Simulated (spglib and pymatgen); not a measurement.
Total pair distribution g(r) of the ideal crystal, all pairs weighted alike, broadened by a Gaussian of σ = 0.08 Å:

(r (Å), g(r)): (2.5, 0.00); (2.6, 0.02); (2.7, 0.31); (2.8, 1.31); (2.9, 1.15); (3.0, 0.21); (3.1, 0.01); (3.2, 0.00); (3.3, 0.02); (3.4, 0.50); (3.5, 3.08); (3.6, 5.51); (3.7, 3.98); (3.8, 2.08); (3.9, 1.01); (4.0, 0.76); (4.1, 0.22); (4.2, 0.02); (4.3, 0.08); (4.4, 0.59); (4.5, 1.54); (4.6, 2.55); (4.7, 2.59); (4.8, 1.02); (4.9, 0.14); (5.0, 0.01); (5.1, 0.00); (5.2, 0.04); (5.3, 0.35); (5.4, 1.04); (5.5, 1.34); (5.6, 1.42); (5.7, 0.81); (5.8, 0.25); (5.9, 0.19); (6.0, 0.13)

**Question.** To which candidate does the pair distribution belong?
(A) K2Te3, Pnma (No. 62), a = 16.0423 Å, b = 10.2237 Å, c = 4.6603 Å, α = β = γ = 90.00°
(B) KI, Pm-3m (No. 221), a = b = c = 4.2912 Å, α = β = γ = 90.00°
(C) TePb, Pnma (No. 62), a = 8.4999 Å, b = 4.6485 Å, c = 7.0684 Å, α = β = γ = 90.00°
(D) BeTe, P6₃mc (No. 186), a = b = 3.9966 Å, c = 6.5868 Å, α = β = 90.00°, γ = 120.00°

**Answer.** A, K2Te3, Pnma (No. 62), a = 16.0423 Å, b = 10.2237 Å, c = 4.6603 Å, α = β = γ = 90.00°

Other candidates: KI, DFT-relaxed, Materials Project mp-22901; TePb, DFT-relaxed, Materials Project mp-685022; BeTe, DFT-relaxed, Materials Project mp-1183441.

Coordinates from mp-7289 of the Materials Project (computed, not measured). By spglib and pymatgen, symprec 0.01 Å.
